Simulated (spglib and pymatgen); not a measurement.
SmMnO$_{3}$ structure problem

Space group Pnma (No. 62); a = 5.633 Å, b = 7.670 Å, c = 5.359 Å, α = 90.00°, β = 90.00°, γ = 90.00°

```tsv
atom	site	symmetry	x	y	z
Sm	4c	.m.	0.0632	0.2500	0.9853
Mn	4b	-1	0.0000	0.0000	0.5000
O	8d	1	0.1972	0.5477	0.2054
O	4c	.m.	0.4749	0.2500	0.0915
```

Problem. Which lines does a powder of this crystal give with Co Kα radiation (λ = 1.79026 Å)?

Solution. Simulated powder pattern, Co Kα, λ = 1.79026 Å (kinematic, ideal powder, no thermal factors, no anomalous dispersion; the 30 strongest lines at most, above 1 %, up to 2θ = 90°):

| 2θ (°) | I/Imax (%) | hkl |
|---|---|---|
| 26.66 | 18 | (101) |
| 27.00 | 12 | (020) |
| 29.95 | 20 | (111) |
| 37.06 | 20 | (200) |
| 38.31 | 100 | (121) |
| 39.03 | 25 | (002) |
| 39.58 | 13 | (210) |
| 45.65 | 3.8 | (112)+(031) |
| 46.45 | 6.8 | (220) |
| 48.10 | 12 | (022) |
| 49.57 | 6.8 | (131) |
| 54.92 | 19 | (202) |
| 55.66 | 15 | (040) |
| 56.44 | 7.2 | (230) |
| 56.80 | 12 | (212) |
| 62.46 | 17 | (311) |
| 62.75 | 4.1 | (141) |
| 63.44 | 2.1 | (103) |
| 65.17 | 2.6 | (113) |
| 67.63 | 6.7 | (321) |
| 68.77 | 7.9 | (240) |
| 70.07 | 11 | (042) |
| 70.23 | 21 | (123) |
| 70.76 | 4.7 | (232) |
| 75.85 | 9.0 | (331) |
| 80.52 | 4.4 | (410) |
| 82.02 | 10 | (242) |
| 83.85 | 3.4 | (004) |
| 89.09 | 5.4 | (313) |
| 89.35 | 2.1 | (143) |

The structure is the DFT-relaxed one (GGA, GGA+U or r2SCAN) of Materials Project entry mp-22203. (spglib and pymatgen; tolerance 0.01 Å.)
